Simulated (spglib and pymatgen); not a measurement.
```cif
data_K8Nb12S24
_chemical_formula_sum 'K8 Nb12 S24'
_space_group_name_H-M_alt 'Amm2'
_space_group_IT_number 38
_space_group_name_Hall 'A 2 -2'
_cell_length_a 15.77504
_cell_length_b 10.28147
_cell_length_c 5.93578
_cell_angle_alpha 90.000
_cell_angle_beta 90.000
_cell_angle_gamma 90.000
loop_
_space_group_symop_operation_xyz
  'x, y, z'
  '-x, -y, z'
  '-x, y, z'
  'x, -y, z'
  'x, y+1/2, z+1/2'
  '-x, -y+1/2, z+1/2'
  '-x, y+1/2, z+1/2'
  'x, -y+1/2, z+1/2'
loop_
_atom_site_label
_atom_site_type_symbol
_atom_site_symmetry_multiplicity
_atom_site_Wyckoff_symbol
_atom_site_fract_x
_atom_site_fract_y
_atom_site_fract_z
_atom_site_occupancy
K1 K 4 e 0.50000 0.16660 0.16660 1
K2 K 4 d 0.00000 0.16680 0.49990 1
Nb1 Nb 8 f 0.25080 0.16760 0.49910 1
Nb2 Nb 4 c 0.25100 0.00000 0.00190 1
S1 S 4 c 0.15330 0.00000 0.33300 1
S2 S 8 f 0.15320 0.33480 0.33360 1
S3 S 4 c 0.34820 0.00000 0.33670 1
S4 S 8 f 0.34820 0.33480 0.33170 1
```

Q: Compute the powder pattern for Ag Kα radiation (λ = 0.560885 Å).

A: Simulated powder pattern, Ag Kα, λ = 0.560885 Å (kinematic, ideal powder, no thermal factors, no anomalous dispersion; the 30 strongest lines at most, above 1 %, up to 2θ = 30°):

```
2θ (°)  d (Å)  I/Imax (%)                hkl
------  -----  ----------  -----------------
4.08    7.888         100              (200)
6.25    5.141         1.4        (020)+(011)
6.58    4.888         2.4              (111)
7.47    4.307         1.7        (220)+(211)
8.16    3.944          12              (400)
10.84   2.968          25        (031)+(002)
11.03   2.917         3.9        (131)+(102)
11.59   2.778          43        (231)+(202)
12.46   2.585         3.2        (331)+(302)
13.58   2.371          79        (431)+(402)
14.91   2.162         1.4        (531)+(502)
16.35   1.972         7.3              (800)
16.38   1.968          36        (631)+(602)
18.84   1.714          28        (033)+(060)
19.28   1.674          13        (233)+(260)
19.66   1.642          13        (831)+(802)
20.48   1.578         3.7           (10 0 0)
20.56   1.572         6.7        (433)+(460)
21.79   1.484         3.6        (062)+(004)
22.17   1.458         7.1        (262)+(204)
23.23   1.393         6.5  (10 3 1)+(10 0 2)
23.30   1.389          16        (462)+(404)
24.64   1.315         2.7           (12 0 0)
25.04   1.293          12        (833)+(860)
25.07   1.292          10        (662)+(604)
26.99   1.202         4.2  (12 3 1)+(12 0 2)
27.36   1.186         4.8        (862)+(804)
27.97   1.161         8.7  (10 3 3)+(10 6 0)
28.95   1.122         3.0        (035)+(091)
29.25   1.111         6.0        (264)+(291)
```

Coordinates from mp-1224044 of the Materials Project (computed, not measured). (spglib and pymatgen; tolerance 0.01 Å.)
